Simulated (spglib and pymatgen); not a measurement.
Ba(TbS2)2 in Pnma

Space group Pnma (No. 62); a = 12.3141 Å, b = 4.0651 Å, c = 14.5931 Å, α = β = γ = 90.00°

```csv
atom,site,symmetry,x,y,z
Ba,4c,.m.,0.2426,0.7500,0.3385
Tb,4c,.m.,0.0680,0.7500,0.1086
Tb,4c,.m.,0.4213,0.2500,0.1020
S,4c,.m.,0.2073,0.2500,0.1643
S,4c,.m.,0.1243,0.2500,0.4770
S,4c,.m.,0.0225,0.2500,0.7170
S,4c,.m.,0.4196,0.2500,0.4229
```

### Question
How many optical modes are there at Γ, of which symmetry, and which show in IR and Raman spectra?

### Answer
Point group mmm, 28 atoms in the primitive cell, 84 modes. Γ = 14Ag + 7B1g + 14B2g + 7B3g + 7Au + 14B1u + 7B2u + 14B3u. Acoustic: B1u + B2u + B3u. IR active: 13B1u + 6B2u + 13B3u. Raman active: 14Ag + 7B1g + 14B2g + 7B3g. Silent: 7Au. (Labels as in phonopy's character tables, standard setting.)

### Question
State what symmetry allows for the dielectric, piezoelectric and elastic tensors.

### Answer
| Item | Result |
|---|---|
| Point group | mmm |
| Centre of inversion | yes |
| Chiral (Sohncke) group | no |
| Spontaneous polarisation | forbidden |
| Dielectric tensor | 3 independent; non-zero ε11, ε22, ε33 |
| Piezoelectric tensor | all zero |
| Elastic tensor | 9 independent; non-zero C11, C12, C13, C22, C23, C33, C44, C55, C66 |

(Cartesian frame: a along x, b in the xy plane; Voigt indices.)

Structure: Materials Project mp-1193223, relaxed with DFT. Worked out with spglib and pymatgen to 0.01 Å.
